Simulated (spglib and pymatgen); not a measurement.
```
CELL_PARAMETERS angstrom
      6.72637     0.00000     0.00000
      0.00000     7.48396     0.00000
     -0.83754     0.00000     7.14567
ATOMIC_POSITIONS crystal
  Nd 0.69183 0.45264 0.29896
  Nd 0.30817 0.54736 0.70104
  Nd 0.30817 0.95264 0.20104
  Nd 0.69183 0.04736 0.79896
  Cu 0.06748 0.15918 0.54852
  Cu 0.93252 0.84082 0.45148
  Cu 0.93252 0.65918 0.95148
  Cu 0.06748 0.34082 0.04852
  Se 0.41580 0.27580 0.00181
  Se 0.58420 0.72420 0.99819
  Se 0.58420 0.77580 0.49819
  Se 0.41580 0.22420 0.50181
  Se 0.90425 0.38796 0.72272
  Se 0.09575 0.61204 0.27728
  Se 0.09575 0.88796 0.77728
  Se 0.90425 0.11204 0.22272
```

Question: Give the reciprocal lattice vectors (with 2π) and the volume of the Brillouin zone.

Answer: rows in 1/Å:
```
0.9341  0.0000  0.1095
0.0000  0.8396  0.0000
0.0000  0.0000  0.8793
```

Zone volume 0.6896 Å⁻³.

Question: How many irreducible k-points remain of a Γ-centred 5×5×5 mesh, with time reversal?

Answer: 39 of 125.

Coordinates from mp-3739 of the Materials Project (computed, not measured). Analysis: spglib and pymatgen, 0.01 Å.
